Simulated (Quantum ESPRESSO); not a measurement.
Input and output of a self-consistent single point for FeAl (P4mm, 2 atoms in the cell) (Quantum ESPRESSO)

Method of the run: LDA (PZ), PSlibrary PAW (LDA) pseudopotentials (plane waves; Quantum ESPRESSO).

Input as run:

```fortran
&CONTROL
  calculation = 'scf',
  prefix = 'scf',
  outdir = './out',
  pseudo_dir = './',
  tprnfor = .true.,
  tstress = .true.,
/
&SYSTEM
  ibrav = 0,
  nat = 2,
  ntyp = 2,
  ecutwfc = 55,
  ecutrho = 330,
  occupations = 'smearing',
  smearing = 'fermi-dirac',
  degauss = 0.0073499,
/
&ELECTRONS
  conv_thr = 1.0d-10,
  mixing_beta = 0.4,
/
ATOMIC_SPECIES
Al    26.9815  Al.pz-n-kjpaw_psl.1.0.0.UPF
Fe    55.8450  Fe.pz-n-kjpaw_psl.1.0.0.UPF
ATOMIC_POSITIONS {crystal}
Al    0.5000000000    0.5000000000    0.5171310000
Fe    0.0000000000    0.0000000000    0.0000000000
K_POINTS {automatic}
9 9 9  0 0 0
CELL_PARAMETERS {bohr}
   5.5156003317     0.0000000000     0.0000000000
   0.0000000000     5.5156003317     0.0000000000
   0.0000000000     0.0000000000     5.5156003317
```

Output, abridged:

```
     file Al.pz-n-kjpaw_psl.1.0.0.UPF: wavefunction(s)  3S 3P renormalized
     file Fe.pz-n-kjpaw_psl.1.0.0.UPF: wavefunction(s)  4S 4P 3D renormalized
     Message from routine setup:
     using ibrav=0 with symmetry is DISCOURAGED, use correct ibrav instead
     G-vector sticks info
     --------------------
     sticks:   dense  smooth     PW     G-vecs:    dense   smooth      PW
     Sum         793     529    169                17071     9171    1575

     bravais-lattice index     =            0
     lattice parameter (alat)  =       5.5156  a.u.
     unit-cell volume          =     167.7947 (a.u.)^3
     number of atoms/cell      =            2
     number of atomic types    =            2
     number of electrons       =        11.00
     number of Kohn-Sham states=           10
     kinetic-energy cutoff     =      55.0000  Ry
     charge density cutoff     =     330.0000  Ry
     scf convergence threshold =      1.0E-10
     mixing beta               =       0.4000
     number of iterations used =            8  plain     mixing
     Exchange-correlation= SLA  PZ   NOGX NOGC
                           (   1   1   0   0   0   0   0)

     crystal axes: (cart. coord. in units of alat)
               a(1) = (   1.000000   0.000000   0.000000 )
               a(2) = (   0.000000   1.000000   0.000000 )
               a(3) = (   0.000000   0.000000   1.000000 )

     reciprocal axes: (cart. coord. in units 2 pi/alat)
               b(1) = (  1.000000  0.000000  0.000000 )
               b(2) = (  0.000000  1.000000  0.000000 )
               b(3) = (  0.000000  0.000000  1.000000 )

     ./Al.pz-n-kjpaw_psl.1.0.0.UPF
     Pseudo is Projector augmented-wave + core cor, Zval =  3.0
     Shape of augmentation charge: PSQ
     Using radial grid of 1135 points,  6 beta functions with:
     Q(r) pseudized with 0 coefficients

     ./Fe.pz-n-kjpaw_psl.1.0.0.UPF
     Pseudo is Projector augmented-wave + core cor, Zval =  8.0
     Shape of augmentation charge: PSQ
     Using radial grid of 1191 points,  6 beta functions with:
     Q(r) pseudized with 0 coefficients

     atomic species   valence    mass     pseudopotential
     Al                3.00    26.98150     Al( 1.00)
     Fe                8.00    55.84500     Fe( 1.00)

      8 Sym. Ops. (no inversion) found

   Cartesian axes

     site n.     atom                  positions (alat units)
         1        Al     tau(   1) = (   0.5000000   0.5000000   0.5171310  )
         2        Fe     tau(   2) = (   0.0000000   0.0000000   0.0000000  )

     number of k points=    75  Fermi-Dirac smearing, width (Ry)=  0.0073
                       cart. coord. in units 2pi/alat
        k(    1) = (   0.0000000   0.0000000   0.0000000), wk =   0.0027435
        k(    2) = (   0.0000000   0.0000000   0.1111111), wk =   0.0054870
        k(    3) = (   0.0000000   0.0000000   0.2222222), wk =   0.0054870
   [... 72 lines left out ...]

     Dense  grid:    17071 G-vectors     FFT dimensions: (  32,  32,  32)

     Smooth grid:     9171 G-vectors     FFT dimensions: (  27,  27,  27)

     Initial potential from superposition of free atoms

     starting charge      10.9975, renormalised to      11.0000

     Self-consistent Calculation

     iteration #  1     ecut=    55.00 Ry     beta= 0.40
     Davidson diagonalization with overlap
     ethr =  1.00E-02,  avg # of iterations =  4.6

     Threshold (ethr) on eigenvalues was too large:
     Diagonalizing with lowered threshold

     Davidson diagonalization with overlap
     ethr =  4.16E-04,  avg # of iterations =  2.9

     total energy              =    -174.91599635 Ry
     estimated scf accuracy    <       0.05733639 Ry

     iteration #  2     ecut=    55.00 Ry     beta= 0.40
     Davidson diagonalization with overlap
     ethr =  5.21E-04,  avg # of iterations =  2.2

     total energy              =    -174.91521946 Ry
     estimated scf accuracy    <       0.10419648 Ry

     iteration #  3     ecut=    55.00 Ry     beta= 0.40
     Davidson diagonalization with overlap
     ethr =  5.21E-04,  avg # of iterations =  1.1

     total energy              =    -174.92744389 Ry
     estimated scf accuracy    <       0.00646885 Ry

   [... 5 blocks of this kind left out ...]

     iteration #  9     ecut=    55.00 Ry     beta= 0.40
     Davidson diagonalization with overlap
     ethr =  6.35E-10,  avg # of iterations =  2.6

     total energy              =    -174.92842902 Ry
     estimated scf accuracy    <          8.2E-09 Ry

     iteration # 10     ecut=    55.00 Ry     beta= 0.40
     Davidson diagonalization with overlap
     ethr =  7.43E-11,  avg # of iterations =  3.1

     End of self-consistent calculation

          k = 0.0000 0.0000 0.0000 (  1189 PWs)   bands (ev):

     0.3944   8.3225   8.3245  10.5788  10.5804  10.5804  16.5882  16.5882
    16.5911  19.7386

          k = 0.0000 0.0000 0.1111 (  1185 PWs)   bands (ev):

     0.6172   8.2874   8.3873  10.4446  10.4446  10.5929  15.0503  16.9144
    16.9144  19.6885

   [... 73 blocks of this kind left out ...]

     the Fermi energy is    10.4421 ev

!    total energy              =    -174.92842903 Ry
     estimated scf accuracy    <          2.6E-11 Ry
     smearing contrib. (-TS)   =      -0.00650999 Ry
     internal energy E=F+TS    =    -174.92191904 Ry

     The total energy is F=E-TS. E is the sum of the following terms:
     one-electron contribution =      -0.07791765 Ry
     hartree contribution      =      12.33819539 Ry
     xc contribution           =     -32.96999306 Ry
     ewald contribution        =     -44.52573619 Ry
     one-center paw contrib.   =    -109.68646754 Ry

     convergence has been achieved in  10 iterations

     Forces acting on atoms (cartesian axes, Ry/au):

     atom    1 type  1   force =     0.00000000    0.00000000   -0.01190381
     atom    2 type  2   force =     0.00000000    0.00000000    0.01190381

     Total force =     0.016835     Total SCF correction =     0.000006

          total   stress  (Ry/bohr**3)                   (kbar)     P=     -179.31
  -0.00121620   0.00000000   0.00000000         -178.91        0.00        0.00
   0.00000000  -0.00121620   0.00000000            0.00     -178.91        0.00
   0.00000000   0.00000000  -0.00122447            0.00        0.00     -180.13

   JOB DONE.
```

The run converged in 10 iterations.

The starting cell has typed, rounded lattice constants, without a prior relaxation at this level. Its lattice was rescaled by up to half a per cent. One atom was moved a little off its site on purpose. Spin polarisation is off. With a pressure of about -18 GPa the cell is away from its equilibrium volume at this level.
